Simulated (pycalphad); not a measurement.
All values are pycalphad results on the COST 507 light-alloy database (1999) (1 atm), not direct measurements. The database dates from 1999; later assessments differ in places, in temperatures and in the compounds included. Amounts are mole fractions of atoms. Diffusion is slow at the low end, where real alloys seldom reach equilibrium.

Problem. Give the equilibrium state of Mg-0.83Li-0.38Al (at.%) at 137 °C.

Solution. 
```
T = 410.00 K, P = 101325 Pa, N = 1 mol of atoms
G = -14121 J/mol, H = 2804 J/mol, S = 41.28 J/(mol K)  (SER reference)
chemical potentials (J/mol): Mg -13905, Li -35414, Al -23518
phase             fraction      x(Mg)      x(Li)      x(Al)
HCP_A3              0.9983     0.9896     0.0075     0.0029
ALLI                0.0017     0.0029     0.4976     0.4996
```

Database names, with the compositions (at.%) that they take in these runs: ALLI: Li 50 Al 50. HCP_A3 is hcp.
